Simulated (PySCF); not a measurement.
Gas-phase reaction: 2 BHCl2 + B2H6 ⇌ 4 BCl + 4 H2

Method: PySCF energies (xtb for GFN2) plus ideal-gas RRHO corrections (1 bar). † marks an energy on the PBE0/def2-TZVP geometry and frequencies; other levels use their own. MP2 and CCSD(T) freeze the core. All species are closed-shell singlets. MP2 isn't extrapolated to the basis-set limit; its ΔH°(298 K) is 1279.7 kJ in def2-SVP and 1258.5 kJ in def2-TZVPP. CCSD(T) isn't extrapolated to the basis-set limit; its ΔH°(298 K) is 1167.9 kJ in def2-SVP and 1155.9 kJ in def2-TZVPP. The harmonic model lacks anharmonicity and excited electronic states, which grow with temperature; levels with a mode under 35 cm⁻¹ are left out.

ΔH° and ΔS° at 298 K: BLYP/def2-TZVP† 1144 kJ, 606 J/K; CCSD(T)/def2-SVP† 1168 kJ, 606 J/K; CCSD(T)/def2-TZVPP† 1156 kJ, 606 J/K; GFN2-xTB 1407 kJ, 598 J/K; HF/def2-TZVP† 1127 kJ, 606 J/K; MP2/def2-TZVPP† 1258 kJ, 606 J/K.

Question: With the heat capacities included, give log10 K (1 bar) at 800, 1400, 1600, 1800, 2000 K from BLYP/def2-TZVP†, CCSD(T)/def2-SVP†, CCSD(T)/def2-TZVPP†, GFN2-xTB, HF/def2-TZVP†, MP2/def2-TZVPP†.

Answer: 
```csv
T (K),BLYP/def2-TZVP†,CCSD(T)/def2-SVP†,CCSD(T)/def2-TZVPP†,GFN2-xTB,HF/def2-TZVP†,MP2/def2-TZVPP†
800,-41.9,-43.5,-42.7,-59.9,-40.8,-49.4
1400,-9.5,-10.4,-9.9,-20.3,-8.8,-13.7
1600,-4.1,-4.9,-4.5,-13.7,-3.6,-7.9
1800,0.0,-0.7,-0.3,-8.7,0.5,-3.3
2000,3.3,2.7,3.0,-4.7,3.7,0.3
```
